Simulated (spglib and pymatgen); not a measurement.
Simulated powder pattern, Fe Kα, λ = 1.93735 Å (kinematic, ideal powder, no thermal factors, no anomalous dispersion; the 14 strongest lines at most, above 1 %, up to 2θ = 90°):

| 2θ (°) | I/Imax (%) |
|---|---|
| 31.41 | 52 |
| 32.08 | 26 |
| 32.25 | 100 |
| 35.39 | 68 |
| 35.84 | 43 |
| 36.37 | 24 |
| 40.60 | 27 |
| 42.35 | 31 |
| 43.73 | 34 |
| 45.64 | 51 |
| 46.04 | 44 |
| 51.10 | 24 |
| 67.65 | 29 |
| 67.94 | 26 |

Task: Which structure gives this pattern?
A) BN, F-43m (No. 216), a = b = c = 3.6260 Å, α = β = γ = 90.00°
B) Gd2B5, P2₁/c (No. 14), a = 7.1449 Å, b = 7.1565 Å, c = 7.1808 Å, α = γ = 90.00°, β = 102.46°
C) GdRh3, P6₃/mmc (No. 194), a = b = 5.2439 Å, c = 17.4364 Å, α = β = 90.00°, γ = 120.00°
D) Gd2Zn17, R-3m, hexagonal axes (No. 166), a = b = 8.8935 Å, c = 12.9872 Å, α = β = 90.00°, γ = 120.00°

Result: B, Gd2B5, P2₁/c (No. 14), a = 7.1449 Å, b = 7.1565 Å, c = 7.1808 Å, α = γ = 90.00°, β = 102.46°

Other candidates: GdRh3, DFT-relaxed, Materials Project mp-1191219; BN, DFT-relaxed, Materials Project mp-1639; Gd2Zn17, DFT-relaxed, Materials Project mp-542437.

Coordinates from mp-28366 of the Materials Project (computed, not measured). (spglib and pymatgen; tolerance 0.01 Å.)
